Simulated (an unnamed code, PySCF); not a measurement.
Gas-phase reaction (SMILES): C[SiH2]N[SiH](C)C + N (NH3) + 3 [SiH4] (SiH4) → 3 C[SiH3] [methylsilane] + 2 N[SiH3]; bond separation energy.

Each molecule is optimised on its own at B3LYP-D3(BJ)/def2-TZVP (unnamed code), one conformer each, not searched for the lowest. Valence correlation only, unless marked. Spin-orbit coupling is left out. Non-relativistic. CBS marks a two-point X^-3 extrapolation of the correlation energy; Hartree-Fock from the larger set. [CCSD(T)-MP2]/basis is that difference in the basis named. Thermal terms are rigid-rotor harmonic-oscillator values from B3LYP-D3(BJ) frequencies (unnamed code or PySCF) at 298.15 K and 1 atm. 1 Eh = 627.5095 kcal/mol.

| species | E, RI-MP2/CBS(cc-pV(T+d)Z,cc-pV(Q+d)Z)+[CCSD(T)-MP2]/cc-pV(T+d)Z (unnamed code) (Eh) | E, PBE-D3(BJ)/def2-TZVPD (unnamed code + dftd3) (Eh) | H - E (Eh) |
|---|---|---|---|
| C[SiH2]N[SiH](C)C | -754.93388 | -755.51483 | 0.16467 |
| C[SiH3] | -330.73641 | -331.01138 | 0.06602 |
| N (NH3) | -56.50668 | -56.51114 | 0.03799 |
| N[SiH3] | -346.80066 | -347.07383 | 0.05540 |
| [SiH4] (SiH4) | -291.46100 | -291.72290 | 0.03520 |

Problem. Work out ΔE and ΔH at 298.15 K at the first level, then ΔH at the second.

Solution. 
1. ΔE = [3×(-330.73641) + 2×(-346.80066)] - [(-754.93388) + (-56.50668) + 3×(-291.46100)] = 0.01301 Eh = 8.2 kcal/mol at RI-MP2/CBS(cc-pV(T+d)Z,cc-pV(Q+d)Z)+[CCSD(T)-MP2]/cc-pV(T+d)Z.
2. The terms H - E add up to 0.00060 Eh, so ΔH = (0.01301 + (0.00060))×627.5095 = 8.5 kcal/mol.
3. At PBE-D3(BJ)/def2-TZVPD the same steps give ΔE = 8.1 and ΔH = 8.5 kcal/mol, a shift of +0.0 from the first level.
4. These values are not checked against measurement here, since the tables used lack a sound gas-phase enthalpy of formation for at least one species.
